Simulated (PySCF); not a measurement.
Gas-phase reaction: 2 SnH2 + 3 Cl2 ⇌ 2 SnCl3 + 4 H

Energies from PySCF, thermal terms from the rigid-rotor harmonic-oscillator model, ideal gas at 1 bar. † marks an energy on the PBE0/def2-TZVP geometry and frequencies. MP2 and CCSD(T) freeze the core. Open shells (unrestricted): SnCl3 (multiplicity 2), H (multiplicity 2); the rest are closed-shell singlets. B3LYP is the form with VWN-RPA correlation. Sn: scalar-relativistic def2 core potential, no spin-orbit coupling. SnH2, SnCl3: computed as isolated molecules; such fragments, hydroxides, amides, oligomers or adducts are transient or little studied in the gas. MP2 isn't extrapolated to the basis-set limit; its ΔH°(298 K) is -320.9 kJ in def2-SVP and -232.9 kJ in def2-TZVPP. CCSD(T) isn't extrapolated to the basis-set limit. The harmonic model lacks anharmonicity and excited electronic states, which grow with temperature; levels with a mode under 35 cm⁻¹ are left out. Soft modes under 120 cm⁻¹ make the harmonic entropy rough for SnCl3.

```json
[
 {"level": "B3LYP/def2-TZVP†", "ΔE electronic, kJ": "-66", "ΔH°(298 K), kJ": "-96", "ΔS°(298 K), J/K": "34", "ΔG°(1400 K), kJ": "-200"},
 {"level": "BLYP/def2-TZVP†", "ΔE electronic, kJ": "-47", "ΔH°(298 K), kJ": "-78", "ΔS°(298 K), J/K": "34", "ΔG°(1400 K), kJ": "-181"},
 {"level": "CCSD(T)/def2-SVP†", "ΔE electronic, kJ": "-161", "ΔH°(298 K), kJ": "-192", "ΔS°(298 K), J/K": "34", "ΔG°(1400 K), kJ": "-295"},
 {"level": "HF/def2-TZVP†", "ΔE electronic, kJ": "-381", "ΔH°(298 K), kJ": "-412", "ΔS°(298 K), J/K": "34", "ΔG°(1400 K), kJ": "-515"},
 {"level": "MP2/def2-TZVPP†", "ΔE electronic, kJ": "-202", "ΔH°(298 K), kJ": "-233", "ΔS°(298 K), J/K": "34", "ΔG°(1400 K), kJ": "-336"},
 {"level": "r2SCAN/def2-TZVP†", "ΔE electronic, kJ": "-185", "ΔH°(298 K), kJ": "-216", "ΔS°(298 K), J/K": "34", "ΔG°(1400 K), kJ": "-319"}
]
```
ΔH° is lowest at HF/def2-TZVP† and highest at BLYP/def2-TZVP†. No reference value is set beside these.
